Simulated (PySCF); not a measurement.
Gas-phase reaction: 2 AgCl + H2 ⇌ 2 AgH + 2 Cl

Method: PySCF energies plus ideal-gas RRHO corrections (1 bar). † marks an energy on the PBE0/def2-TZVP geometry and frequencies. MP2 freezes the core. Open shells (unrestricted): Cl (multiplicity 2); the rest are closed-shell singlets. Spin-orbit splitting is ignored; it lowers the true energy and changes the entropy of Cl. Ag: scalar-relativistic def2 core potential, no spin-orbit coupling. MP2 isn't extrapolated to the basis-set limit.

MP2/def2-TZVPP† gives ΔH°(298 K) = 605 kJ.

Q: What do LDA/def2-TZVP†, BLYP/def2-TZVP†, HF/def2-TZVP† give?

A: LDA/def2-TZVP†: 613 kJ; BLYP/def2-TZVP†: 537 kJ; HF/def2-TZVP†: 530 kJ. For scale, ΔH°(298 K) is 605 kJ at this level, 611 kJ at ωB97M-V/def2-TZVP†, and runs from 345 to 642 kJ over the 18 levels computed.
